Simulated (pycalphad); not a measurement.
CALPHAD calculation (pycalphad, COST 507 light-alloy database (1999)), 1 atm. The data set is of 1999 and partly superseded. Amounts are mole fractions of atoms. Kinetics are ignored, which matters at the lower temperatures.

Q: Give the equilibrium state of Ta-10.78Ti (wt.%) at 650 K.

A: BCC_A2, fraction 0.799, with 4.3 Ti wt.%; HCP_A3, fraction 0.201, with 94.4 Ti wt.%.

Q: Give the equilibrium state of Ta-10.78Ti (wt.%) at 2600 K.

A: BCC_A2, fraction 0.819, with 9.5 Ti wt.%; LIQUID, fraction 0.181, with 17.5 Ti wt.%.

BCC_A2 is bcc; HCP_A3 is hcp.
